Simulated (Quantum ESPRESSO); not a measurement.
```yaml
crystal:
  lattice:
    - [0.00000, 5.74885, 5.74885]
    - [5.74885, 0.00000, 5.74885]
    - [5.74885, 5.74885, 0.00000]
  atoms:
    - { symbol: K, position: [0.75000, 0.75000, 0.75000] }
    - { symbol: K, position: [0.25000, 0.25000, 0.25000] }
    - { symbol: Na, position: [0.50000, 0.50000, 0.50000] }
    - { symbol: Bi, position: [0.00000, 0.00000, 0.00000] }
    - { symbol: Br, position: [0.75135, 0.24865, 0.24865] }
    - { symbol: Br, position: [0.24865, 0.75135, 0.75135] }
    - { symbol: Br, position: [0.24865, 0.75135, 0.24865] }
    - { symbol: Br, position: [0.75135, 0.24865, 0.75135] }
    - { symbol: Br, position: [0.24865, 0.24865, 0.75135] }
    - { symbol: Br, position: [0.75135, 0.75135, 0.24865] }
```
The geometry is a computed Materials Project entry, not a measured one. It is K2NaBiBr6 in Fm-3m; whether this form has been observed was not checked. Stability against distortions was not tested.

A lattice sum over point charges, one formal value an element (K +1, Na +1, Bi +3, Br -1), with no Sternheimer factor, costs far less than a self-consistent run. Taken along the main axis of each site's self-consistent tensor, it gives:

| site | V along that axis, point charges (a.u.) |
|---|---|
| Br (atoms 5, 6, 7, 8, 9, 10) | 0.034 |

Task: How do the values of the PAW reconstruction of the field gradient on a scalar-relativistic PBE ground state (a modified build of Quantum ESPRESSO, JTH datasets) compare?

Result: 
```csv
site,"Vzz, PAW (a.u.)",PAW over point charges
Br,2.190,65
```
  Cores are frozen. Against all-electron runs on small test molecules, this scheme's |Vzz| missed by −5 % on Br.
